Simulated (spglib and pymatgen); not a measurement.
Space group I4mm (No. 107); a = b = 4.308 Å, c = 9.841 Å, α = β = γ = 90.00°

```
atom  site  symmetry       x       y       z
----  ----  --------  ------  ------  ------
Pr      2a       4mm  0.0000  0.0000  0.4324
Co      2a       4mm  0.0000  0.0000  0.7663
Ge      4b      2mm.  0.0000  0.5000  0.1741
Ge      2a       4mm  0.0000  0.0000  0.9978
```

The cell is strained by -2 % along [111]; perpendicular directions and fractional coordinates are kept.

### Question
Give the symmetry of the changed crystal and its independent sites.

### Answer
Monoclinic, point group m (order 2, from 8), Pearson symbol mS10. (No energy is implied.) Sites in one of the equivalent settings:

Space group Cm (No. 8); a = 6.0594 Å, b = 6.0929 Å, c = 5.6716 Å, α = γ = 90.00°, β = 121.25°

| atom | site | symmetry | x | y | z |
|---|---|---|---|---|---|
| Pr | 2a | m | 0.0676 | 0.5000 | 0.1353 |
| Co | 2a | m | 0.2337 | 0.0000 | 0.4674 |
| Ge | 4b | 1 | 0.0759 | 0.2500 | 0.6518 |
| Ge | 2a | m | 0.0022 | 0.0000 | 0.0044 |

Structure: Materials Project mp-13125, relaxed with DFT. Analysis: spglib and pymatgen, 0.01 Å.
